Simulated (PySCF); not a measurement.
Gas-phase reaction: CH₃CF₃ + 3 HF → 3 F₂ + C₂H₆

Energies from PySCF, thermal terms from the rigid-rotor harmonic-oscillator model, ideal gas at 1 bar. † marks an energy on the PBE0/def2-TZVP geometry and frequencies; other levels use their own. 6-31G* has spherical d functions here. All species are closed-shell singlets. B3LYP is the form with VWN-RPA correlation. The harmonic model lacks anharmonicity and excited electronic states, which grow with temperature; levels with a mode under 35 cm⁻¹ are left out. Internal rotation in CH₃CF₃, C₂H₆ is treated as a harmonic vibration of one conformer, which makes the entropy rough.

ΔH° and ΔS° at 298 K: B3LYP/6-31G* 1290 kJ, 27 J/K; HF/6-31G* 1500 kJ, 28 J/K; HF/def2-TZVP† 1604 kJ, 26 J/K; PBE/def2-TZVP† 1376 kJ, 26 J/K; ωB97X-V/def2-TZVP† 1450 kJ, 26 J/K.

Task: With the heat capacities included, give log10 K (1 bar) at 500, 800, 1000, 1200, 2500 K from B3LYP/6-31G*, HF/6-31G*, HF/def2-TZVP†, PBE/def2-TZVP†, ωB97X-V/def2-TZVP†.

Result: 
| T (K) | B3LYP/6-31G* | HF/6-31G* | HF/def2-TZVP† | PBE/def2-TZVP† | ωB97X-V/def2-TZVP† |
|---|---|---|---|---|---|
| 500 | -133.5 | -155.4 | -166.3 | -142.5 | -150.2 |
| 800 | -83.2 | -96.9 | -103.7 | -88.9 | -93.7 |
| 1000 | -66.5 | -77.4 | -82.9 | -71.0 | -74.9 |
| 1200 | -55.4 | -64.5 | -69.0 | -59.1 | -62.3 |
| 2500 | -26.4 | -30.8 | -32.9 | -28.2 | -29.7 |
